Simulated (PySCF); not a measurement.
PySCF input file for Mo(NH)(S)(F)(NH2) (FH₃MoN₂S), SMILES [S]=[Mo](=[NH])([F])[NH2], multiplicity 1, TDA-PBE/def2-SVPD. Coordinates come from a PBE0-D3(BJ)/def2-SVP optimisation. The multiplicity is an assumed one; no other spin state was optimised. The structure was generated by enumeration; whether it is a known compound was not checked. The def2 effective core potentials stand for the cores of Mo; spin–orbit coupling is left out. Other conformers were not sampled.

```python
import numpy as np
from pyscf import gto, scf, dft, tdscf

mol = gto.M(
    atom='''
    Mo   -0.10376244   -0.01499987   -0.18091983
    N     0.64938814   -0.97126252   -1.38307272
    H     1.32427623   -1.66249119   -1.70788988
    S     0.90124595   -0.22077765    1.67095218
    F    -1.89200728   -0.49512170   -0.03089252
    N     0.08736204    1.78034881   -0.79610696
    H     0.40035063    2.03637879   -1.72792053
    H     0.08427492    2.58104073   -0.16850106
    ''',
    basis='def2-SVPD',
    ecp={'Mo': 'def2-svp'},
    charge=0,
    spin=0,
    max_memory=1600,
    verbose=4,
)
mf = dft.RKS(mol, xc='pbe').density_fit(auxbasis='def2-universal-jkfit')
mf.grids.level = 3
mf.conv_tol = 1e-9
mf.max_cycle = 100
mf.kernel()
mf.grids = dft.Grids(mol).set(level=1).build(with_non0tab=True)  # coarser grid for the response kernel
td = tdscf.TDA(mf)
td.singlet = True
td.nstates = 10
td.conv_tol = 1e-4
td.positive_eig_threshold = 1e-6
td.kernel(x0=td.get_init_guess(mf, 15))
td.analyze()
tt = tdscf.TDA(mf)
tt.singlet = False
tt.nstates = 4
tt.conv_tol = 1e-4
tt.positive_eig_threshold = 1e-6
tt.kernel(x0=tt.get_init_guess(mf, 9))
tt.analyze(verbose=3)
```

Program output:

```
PySCF version 2.14.0

[INPUT] verbose = 4
[INPUT] num. atoms = 8
[INPUT] num. electrons = 56
[INPUT] charge = 0
[INPUT] spin (= nelec alpha-beta = 2S) = 0
[INPUT] symmetry False subgroup None
[INPUT] Mole.unit = angstrom
[INPUT] Symbol           X                Y                Z      unit          X                Y                Z       unit  Magmom
[INPUT]  1 Mo    -0.103762440000  -0.014999870000  -0.180919830000 AA   -0.196082593617  -0.028345646204  -0.341888929203 Bohr   0.0
[INPUT]  2 N      0.649388140000  -0.971262520000  -1.383072720000 AA    1.227165733141  -1.835420157855  -2.613628651157 Bohr   0.0
[INPUT]  3 H      1.324276230000  -1.662491190000  -1.707889880000 AA    2.502519387972  -3.141653033602  -3.227444124116 Bohr   0.0
[INPUT]  4 S      0.901245950000  -0.220777650000   1.670952180000 AA    1.703108016373  -0.417209292925   3.157641987445 Bohr   0.0
[INPUT]  5 F     -1.892007280000  -0.495121700000  -0.030892520000 AA   -3.575375584883  -0.935644411329  -0.058378402098 Bohr   0.0
[INPUT]  6 N      0.087362040000   1.780348810000  -0.796106960000 AA    0.165090329283   3.364371657095  -1.504424120260 Bohr   0.0
[INPUT]  7 H      0.400350630000   2.036378790000  -1.727920530000 AA    0.756553044497   3.848198198973  -3.265296566713 Bohr   0.0
[INPUT]  8 H      0.084274920000   2.581040730000  -0.168501060000 AA    0.159256517970   4.877460096047  -0.318420855099 Bohr   0.0

nuclear repulsion = 274.36774916471
number of shells = 60
number of NR pGTOs = 228
number of NR cGTOs = 148
basis = def2-SVPD
ecp = {'Mo': 'def2-svp'}


[settings echo left out]
init E= -669.601374213923
  HOMO = -0.491965654852707  LUMO = -0.363466681286025  gap/eV = 3.49664
cycle= 1 E= -676.873825155349  delta_E= -7.27  |g|= 0.94  |ddm|= 4.81
  HOMO = -0.110480177632168  LUMO = -0.0353776647129276  gap/eV = 2.04364
cycle= 2 E= -675.799503624749  delta_E= 1.07  |g|= 2.45  |ddm|= 3.52
  HOMO = -0.178830024925065  LUMO = -0.0672653700086749  gap/eV = 3.03583
cycle= 3 E= -676.947551761625  delta_E= -1.15  |g|= 0.681  |ddm|= 2.61
  HOMO = -0.233282290810027  LUMO = -0.119623430024921  gap/eV = 3.09282
cycle= 4 E= -677.053413589584  delta_E= -0.106  |g|= 0.333  |ddm|= 1.01
  HOMO = -0.244653534323724  LUMO = -0.118898885474539  gap/eV = 3.42196
cycle= 5 E= -677.067523349403  delta_E= -0.0141  |g|= 0.216  |ddm|= 0.428
  HOMO = -0.237136898456582  LUMO = -0.121870226897841  gap/eV = 3.13657
cycle= 6 E= -677.073896871197  delta_E= -0.00637  |g|= 0.132  |ddm|= 0.284
  HOMO = -0.236878384139502  LUMO = -0.117193119325884  gap/eV = 3.25680
cycle= 7 E= -677.078186802227  delta_E= -0.00429  |g|= 0.0235  |ddm|= 0.145
  HOMO = -0.235772908192205  LUMO = -0.116943372838113  gap/eV = 3.23352
cycle= 8 E= -677.078305655133  delta_E= -0.000119  |g|= 0.0153  |ddm|= 0.037
  HOMO = -0.236224478801003  LUMO = -0.117164328817887  gap/eV = 3.23979
cycle= 9 E= -677.078360843499  delta_E= -5.52e-05  |g|= 0.00319  |ddm|= 0.0158
  HOMO = -0.236295861096735  LUMO = -0.117201578164562  gap/eV = 3.24072
cycle= 10 E= -677.078362896224  delta_E= -2.05e-06  |g|= 0.000837  |ddm|= 0.00423
  HOMO = -0.236280750434994  LUMO = -0.117178369448108  gap/eV = 3.24094
cycle= 11 E= -677.07836306959  delta_E= -1.73e-07  |g|= 0.000154  |ddm|= 0.00123
  HOMO = -0.236279302700108  LUMO = -0.117177114500261  gap/eV = 3.24094
cycle= 12 E= -677.078363076691  delta_E= -7.1e-09  |g|= 3.41e-05  |ddm|= 0.00025
  HOMO = -0.236280198458671  LUMO = -0.11717803484665  gap/eV = 3.24093
cycle= 13 E= -677.078363076951  delta_E= -2.61e-10  |g|= 1.13e-05  |ddm|= 5.08e-05
  HOMO = -0.236279641705377  LUMO = -0.117179008043941  gap/eV = 3.24089
Extra cycle  E= -677.078363076417  delta_E= 5.35e-10  |g|= 4.46e-05  |ddm|= 6.76e-05
converged SCF energy = -677.078363076417
tot grids = 37448
Overwritten attributes  positive_eig_threshold  of <class 'pyscf.tdscf.rks.TDA'>


******** <class 'pyscf.tdscf.rks.TDA'> for <class 'pyscf.df.df_jk.DFRKS'> ********
nstates = 10 singlet
deg_eia_thresh = 1.000e-03
wfnsym = None
conv_tol = 0.0001
eigh lindep = 1e-12
eigh level_shift = 0
eigh max_cycle = 100


Excitation energies (eV)
[3.34661438 3.58730541 3.86657892 4.04794161 4.37976185 4.62916535
 4.7685807  4.91612473 4.9865145  5.05447757]

** Singlet excitation energies and oscillator strengths **
Excited State   1:      3.34661 eV    370.48 nm  f=0.0004
      27 -> 30       -0.13239
      28 -> 29       -0.68499
Excited State   2:      3.58731 eV    345.62 nm  f=0.0018
      27 -> 29        0.41253
      28 -> 30        0.56552
Excited State   3:      3.86658 eV    320.66 nm  f=0.0105
      26 -> 29        0.10390
      26 -> 30        0.13490
      27 -> 29        0.22229
      27 -> 30       -0.59646
      28 -> 29        0.16016
      28 -> 30       -0.11413
Excited State   4:      4.04794 eV    306.29 nm  f=0.0172
      26 -> 29       -0.37513
      26 -> 30        0.16255
      27 -> 29       -0.34931
      27 -> 30       -0.24846
      28 -> 30        0.27318
      28 -> 31       -0.20409
Excited State   5:      4.37976 eV    283.08 nm  f=0.0028
      26 -> 29       -0.52934
      26 -> 30       -0.23806
      27 -> 29        0.18422
      28 -> 31        0.31855
Excited State   6:      4.62917 eV    267.83 nm  f=0.0090
      26 -> 30       -0.54572
      27 -> 30       -0.12641
      27 -> 31       -0.30368
      27 -> 32        0.16596
      28 -> 31       -0.16695
Excited State   7:      4.76858 eV    260.00 nm  f=0.0006
      27 -> 31        0.11167
      28 -> 31       -0.23991
      28 -> 32        0.63346
Excited State   8:      4.91612 eV    252.20 nm  f=0.0070
      24 -> 29        0.29773
      24 -> 30        0.18184
      25 -> 29        0.15162
      25 -> 30        0.17945
      26 -> 30       -0.10334
      27 -> 31        0.37629
      28 -> 31       -0.31449
      28 -> 32       -0.21990
Excited State   9:      4.98651 eV    248.64 nm  f=0.0010
      24 -> 29       -0.27309
      25 -> 29        0.39021
      25 -> 30       -0.45175
      27 -> 31        0.16808
      27 -> 32       -0.11472
Excited State  10:      5.05448 eV    245.30 nm  f=0.0107
      24 -> 29        0.31102
      24 -> 30       -0.13761
      25 -> 29        0.16394
      27 -> 31       -0.34589
      27 -> 32       -0.42097
      28 -> 31       -0.10783

** Transition electric dipole moments (AU) **
state          X           Y           Z        Dip. S.      Osc.
  1         0.0320      0.0450      0.0440      0.0050      0.0004
  2        -0.0433     -0.0065      0.1380      0.0210      0.0018
  3        -0.1384     -0.2991     -0.0440      0.1106      0.0105
  4         0.1250     -0.0757      0.3905      0.1738      0.0172
  5        -0.0217      0.0154     -0.1582      0.0257      0.0028
  6         0.0246     -0.2099      0.1867      0.0795      0.0090
  7        -0.0658     -0.0230      0.0032      0.0049      0.0006
  8        -0.0196     -0.1535     -0.1847      0.0581      0.0070
  9        -0.0014     -0.0660      0.0612      0.0081      0.0010
 10         0.0079      0.2123     -0.2025      0.0861      0.0107

WARN: ECP detected. Skipping calculation of transition velocity and magnetic dipole moments, which have not yet been implemented.



******** <class 'pyscf.tdscf.rks.TDA'> for <class 'pyscf.df.df_jk.DFRKS'> ********
nstates = 4 triplet
deg_eia_thresh = 1.000e-03
wfnsym = None
conv_tol = 0.0001
eigh lindep = 1e-12
eigh level_shift = 0
eigh max_cycle = 100


Excitation energies (eV)
[2.99813363 3.0564253  3.18411896 3.42517232]

** Triplet excitation energies and oscillator strengths **
Excited State   1:      2.99813 eV    413.54 nm  f=0.0000
Excited State   2:      3.05643 eV    405.65 nm  f=0.0000
Excited State   3:      3.18412 eV    389.38 nm  f=0.0000
Excited State   4:      3.42517 eV    361.98 nm  f=0.0000
```

The calculation finished and met its thresholds.

Cost: roughly 80 core-seconds.
